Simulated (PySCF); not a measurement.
Gas-phase reaction: 3 TaOCl₃ + 3 Cl₂ → 3 TaCl₅ + O₃

Method: PySCF energies plus ideal-gas RRHO corrections (1 bar). † marks an energy on the PBE0/def2-TZVP geometry and frequencies. CCSD(T) freezes the core. All species are closed-shell singlets. B3LYP is the form with VWN-RPA correlation. Ta: scalar-relativistic def2 core potential, no spin-orbit coupling. CCSD(T) isn't extrapolated to the basis-set limit. The harmonic model lacks anharmonicity and excited electronic states, which grow with temperature; levels with a mode under 35 cm⁻¹ are left out. Strong static correlation: O₃. Soft modes under 120 cm⁻¹ make the harmonic entropy rough for TaOCl₃, TaCl₅. Warning, large T1 diagnostic: O₃ (CCSD(T)/def2-SVP†).

ΔH° and ΔS° at 298 K: B3LYP/def2-TZVP† 213 kJ, -297 J/K; BLYP/def2-TZVP† 203 kJ, -297 J/K; CCSD(T)/def2-SVP† 129 kJ, -297 J/K; PBE/def2-TZVP† 123 kJ, -297 J/K; PBE0/def2-SVP† 56 kJ, -297 J/K.

Problem. With the heat capacities included, give log10 K (1 bar) at 800, 1000, 1200, 1400, 2000 K from B3LYP/def2-TZVP†, BLYP/def2-TZVP†, CCSD(T)/def2-SVP†, PBE/def2-TZVP†, PBE0/def2-SVP†.

Solution. 
```json
[
 {"T (K)": "800", "B3LYP/def2-TZVP†": "-29.0", "BLYP/def2-TZVP†": "-28.4", "CCSD(T)/def2-SVP†": "-23.6", "PBE/def2-TZVP†": "-23.2", "PBE0/def2-SVP†": "-18.8"},
 {"T (K)": "1000", "B3LYP/def2-TZVP†": "-26.1", "BLYP/def2-TZVP†": "-25.6", "CCSD(T)/def2-SVP†": "-21.7", "PBE/def2-TZVP†": "-21.4", "PBE0/def2-SVP†": "-17.9"},
 {"T (K)": "1200", "B3LYP/def2-TZVP†": "-24.1", "BLYP/def2-TZVP†": "-23.7", "CCSD(T)/def2-SVP†": "-20.5", "PBE/def2-TZVP†": "-20.2", "PBE0/def2-SVP†": "-17.3"},
 {"T (K)": "1400", "B3LYP/def2-TZVP†": "-22.7", "BLYP/def2-TZVP†": "-22.3", "CCSD(T)/def2-SVP†": "-19.5", "PBE/def2-TZVP†": "-19.3", "PBE0/def2-SVP†": "-16.8"},
 {"T (K)": "2000", "B3LYP/def2-TZVP†": "-20.0", "BLYP/def2-TZVP†": "-19.7", "CCSD(T)/def2-SVP†": "-17.8", "PBE/def2-TZVP†": "-17.6", "PBE0/def2-SVP†": "-15.9"}
]
```
